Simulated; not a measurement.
Worked example: relaxation of the atoms of WS₂ (P3m1, 6 atoms in the cell).

Method of the run: PBE (plane waves, PAW).

The change in words: one atom moved by 0.15 angstrom; relax: default → atoms; relax.f_tol: default → 0.02 eV/Å. Reference geometry:
```yaml
crystal:
  lattice:
    - [1.57028, -2.71980, 0.00000]
    - [1.57028, 2.71980, 0.00000]
    - [0.00000, 0.00000, 12.28304]
  atoms:
    - { symbol: W, position: [0.33333, 0.66667, 0.25000] }
    - { symbol: W, position: [0.66667, 0.33333, 0.75000] }
    - { symbol: S, position: [0.33333, 0.66667, 0.87800] }
    - { symbol: S, position: [0.66667, 0.33333, 0.37800] }
    - { symbol: S, position: [0.66667, 0.33333, 0.12200] }
    - { symbol: S, position: [0.33333, 0.66667, 0.62200] }
```

Reference input (self-consistent single point, DFT, PBE, plane waves, default PAW files): basis.ecutwfc = 420 eV; kpoints.mp_grid.grid = 9 9 2; hamiltonian.xc = pbe; hamiltonian.pseudopotentials = {kind: paw} (the program's default PAW files); scf.occupations.method = fermi_dirac; scf.occupations.width = 0.05 eV. This run's input differs from it in these lines:

Input for the program:
```diff
@@ -6,8 +6,8 @@
   atoms:
-    - { symbol: W, position_ang: [1.570275, 0.906599, 3.070760] }
-    - { symbol: W, position_ang: [1.570275, -0.906599, 9.212280] }
-    - { symbol: S, position_ang: [1.570275, 0.906599, 10.784509] }
-    - { symbol: S, position_ang: [1.570275, -0.906599, 4.642989] }
-    - { symbol: S, position_ang: [1.570275, -0.906599, 1.498531] }
-    - { symbol: S, position_ang: [1.570275, 0.906599, 7.640051] }
+    - { symbol: W, position_ang: [1.570275, 0.906600, 3.220760] }
+    - { symbol: W, position_ang: [1.570275, -0.906600, 9.212280] }
+    - { symbol: S, position_ang: [1.570275, 0.906600, 10.784509] }
+    - { symbol: S, position_ang: [1.570275, -0.906600, 4.642989] }
+    - { symbol: S, position_ang: [1.570275, -0.906600, 1.498531] }
+    - { symbol: S, position_ang: [1.570275, 0.906600, 7.640051] }
 basis:
@@ -21,2 +21,4 @@
   occupations: { method: fermi_dirac, width: 0.05 eV }
+relax:
+  f_tol: 0.02
 output:
```

The program printed (abridged):

```
   [... SCF lines of the steps left out ...]
relax step   1: F+E_penalty+E_count = -24382.33299017 eV  Δ(F+E_penalty+E_count) = +0.000e0 eV  max|allowed force component| = 4.981e0 eV/Å  Δτ_max = 0.0000 Å  (6 SCF iters, dr2 threshold 1.00e-5 eV, accepted)
relax step   2: F+E_penalty+E_count = -24382.67026278 eV  Δ(F+E_penalty+E_count) = -3.373e-1 eV  max|allowed force component| = 1.444e0 eV/Å  Δτ_max = 0.1913 Å  (6 SCF iters, dr2 threshold 1.00e-4 eV, accepted)
relax step   3: F+E_penalty+E_count = -24382.71189240 eV  Δ(F+E_penalty+E_count) = -4.163e-2 eV  max|allowed force component| = 6.627e-2 eV/Å  Δτ_max = 0.0615 Å  (5 SCF iters, dr2 threshold 1.00e-4 eV, accepted)
relax step   4: F+E_penalty+E_count = -24382.71217589 eV  Δ(F+E_penalty+E_count) = -2.835e-4 eV  max|allowed force component| = 2.256e-3 eV/Å  Δτ_max = 0.0067 Å  (6 SCF iters, accepted)
the relaxation is at rest under the 6 symmetry operations that the run kept from its start: a minimum is not shown …
Free energy (F): -24382.712176 eV
Internal energy: -24382.712175 eV  (E = F + TS)
E sigma→0 (E₀):  -24382.712175 eV
Entropy (-TS):   -0.000001 eV (-0.000 meV/atom)
Fermi energy:    12.402552 eV
--- Forces (eV/Å), atoms counted from 1 ---
  atom   1  W      0.00000000     0.00000000     0.00104823
  atom   2  W     -0.00000000    -0.00000000    -0.00054302
  atom   3  S      0.00000000     0.00000000     0.00082263
  atom   4  S      0.00000000     0.00000000     0.00178345
  atom   5  S     -0.00000000     0.00000000    -0.00086138
   [... lines left out ...]
    - { symbol: S, position: [0.33333333333333326, 0.6666666666666665, 0.8807811916252309] }
    - { symbol: S, position: [0.6666666666666665, 0.33333333333333326, 0.38064427612332186] }
    - { symbol: S, position: [0.6666666666666665, 0.33333333333333326, 0.12328891500813946] }
    - { symbol: S, position: [0.33333333333333326, 0.6666666666666665, 0.6234277677514446] }
```

The run converged. 

Summary of the result:
| Item | Value |
|---|---|
| Free energy E − TS (on the zero of these files) | -24382.7122 eV |
| Gap on the k-point mesh | 1.07 eV |
| Pressure | 4.81 GPa |
| Largest force (vector length) | 0.002 eV/Å |
| Relaxation steps | 4 |

The starting cell has typed, rounded lattice constants, without a prior relaxation at this level. Its lattice was rescaled by up to half a per cent. For this run, on top of that: one atom moved by 0.15 angstrom. Spin-orbit coupling is off. The relaxation keeps the symmetry of its start, so its end need not be a minimum. The program's pressure includes its estimate of the finite-basis (Pulay) stress.

Cost on one core of a shared machine: roughly 30 s.
